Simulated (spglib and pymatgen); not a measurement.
# CsMnCl₃ in R-3m

Space group R-3m, hexagonal axes (No. 166); a = 7.3072 Å, b = 7.3072 Å, c = 27.3984 Å, α = 90.00°, β = 90.00°, γ = 120.00°

```json
[
 {"atom": "Cs", "site": "6c", "symmetry": "3m", "x": "0.0000", "y": "0.0000", "z": "0.2194"},
 {"atom": "Cs", "site": "3a", "symmetry": "-3m", "x": "0.0000", "y": "0.0000", "z": "0.0000"},
 {"atom": "Mn", "site": "6c", "symmetry": "3m", "x": "0.0000", "y": "0.0000", "z": "0.3843"},
 {"atom": "Mn", "site": "3b", "symmetry": "-3m", "x": "0.0000", "y": "0.0000", "z": "0.5000"},
 {"atom": "Cl", "site": "18h", "symmetry": ".m", "x": "0.1763", "y": "0.3525", "z": "0.1094"},
 {"atom": "Cl", "site": "9e", "symmetry": ".2/m", "x": "0.0000", "y": "0.5000", "z": "0.0000"}
]
```

Question: Do the factor-group analysis of the Γ-point phonons.

Answer: Point group -3m, 15 atoms in the primitive cell, 45 modes. Γ = 4A1g + A2g + 5Eg + 2A1u + 8A2u + 10Eu. Acoustic: A2u + Eu. IR active: 7A2u + 9Eu. Raman active: 4A1g + 5Eg. Silent: A2g + 2A1u. (Labels as in phonopy's character tables, standard setting.)

Question: Can this crystal be polar, piezoelectric or chiral, and how many independent tensor components has it?

Answer: 
| Item | Result |
|---|---|
| Point group | -3m |
| Centre of inversion | yes |
| Chiral (Sohncke) group | no |
| Spontaneous polarisation | forbidden |
| Dielectric tensor | 2 independent; non-zero ε11, ε22, ε33 |
| Piezoelectric tensor | all zero |
| Elastic tensor | 6 independent; non-zero C11, C12, C13, C14, C22, C23, C24, C33, C44, C55, C56, C66 |

(Cartesian frame: a along x, b in the xy plane; Voigt indices.)

Structure: Materials Project mp-23336, relaxed with DFT. Worked out with spglib and pymatgen to 0.01 Å.
